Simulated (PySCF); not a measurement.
Cl₂GeH, SMILES [Cl][GeH][Cl] (connectivity only; charge and spin as stated), charge +1, multiplicity 1.

Geometry: r2SCAN-D4/def2-TZVP. The multiplicity is an assumed one; other spin states were not compared. The isomer is the one that the SMILES or the coordinates give; other isomers of the formula were not compared.

Two levels are set side by side: TDDFT-PBE/def2-SVPD (PySCF) and ADC(2)/aug-cc-pVDZ (PySCF). Vertical, same geometry; the bases differ. Differences are taken from unrounded values.

| quantity | ADC(2) |
|---|---|
| lowest singlet excitation (eV) | 5.38 |

What does TDDFT-PBE give, and how far is it from ADC(2)? (The exact figures need the calculation; the answer reports its results.)


```
quantity                        TDDFT-PBE  TDDFT-PBE minus ADC(2)
------------------------------  ---------  ----------------------
lowest singlet excitation (eV)       4.37                   -1.00
```

Functionals without exact exchange tend to place singlet excitations lower, as here. Differences between two approximate levels are no errors against the true value.

Rough cost on one machine, each run with all the roots and properties that it gave: ADC(2) against TDDFT-PBE about 20 times.
